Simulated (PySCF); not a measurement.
Gas-phase reaction: Al(OH)₃ → AlOH + H₂O + O

Energies from PySCF, thermal terms from the rigid-rotor harmonic-oscillator model, ideal gas at 1 bar. S°(298 K) at PBE0/def2-TZVP differs from the NASA 1993 table for AlOH (+24 J/mol/K); whether the harmonic model or the table's entry is off was not settled. † marks an energy on the PBE0/def2-TZVP geometry and frequencies; other levels use their own. MP2 and CCSD(T) freeze the core. Open shells (unrestricted): O (multiplicity 3, electronic degeneracy 9); the rest are closed-shell singlets. Spin-orbit splitting is ignored; it lowers the true energy and changes the entropy of O. Al(OH)₃: computed as isolated molecules; such fragments, hydroxides, amides, oligomers or adducts are transient or little studied in the gas. MP2 isn't extrapolated to the basis-set limit; its ΔH°(298 K) is 799.2 kJ in def2-SVP and 847.8 kJ in def2-TZVPP. CCSD(T) isn't extrapolated to the basis-set limit; its ΔH°(298 K) is 742.0 kJ in def2-SVP and 791.1 kJ in def2-TZVPP. The harmonic model lacks anharmonicity and excited electronic states, which grow with temperature; levels with a mode under 35 cm⁻¹ are left out. Soft modes under 120 cm⁻¹ make the harmonic entropy rough for AlOH.

```tsv
level	ΔE electronic, kJ	ΔH°(298 K), kJ	ΔS°(298 K), J/K	ΔG°(600 K), kJ
BLYP/def2-TZVP†	797	785	287	613
CCSD(T)/def2-SVP†	753	742	287	570
CCSD(T)/def2-TZVPP†	803	791	287	619
MP2/def2-SVP†	811	799	287	627
PBE/def2-SVP	820	810	270	648
PBE0/def2-QZVP†	806	794	287	622
r2SCAN/def2-TZVP†	841	829	287	657
LDA/def2-TZVP†	943	932	287	759
ωB97X-V/def2-TZVP†	826	814	287	642
```
ΔH° is lowest at CCSD(T)/def2-SVP† and highest at LDA/def2-TZVP†. No reference value is set beside these.
